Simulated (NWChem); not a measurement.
Two isomers of CH$_{5}$FOSi$_{2}$, each optimised at PBE0/def2-SVP with NWChem. Flexible species stand in one conformer each, which need not be the lowest. 

A: F[SiH2][SiH2]C=O
B: O1C[SiH2][Si@@H]1F

Q: Which is lower in energy, by how much, and how do their other properties compare?

A: B is lower by 26.9 kcal/mol in electronic energy; with zero-point energies, B − A = -23.4 kcal/mol.
```
                                       A      B
---------------------------------  -----  -----
highest occupied level (eV)        -7.12  -7.93
orbital gap (eV)                    5.35   7.75
dipole (D)                          1.88   2.26
highest harmonic frequency (cm⁻¹)   2858   3126
zero-point energy (kcal/mol)        34.8   38.2
```
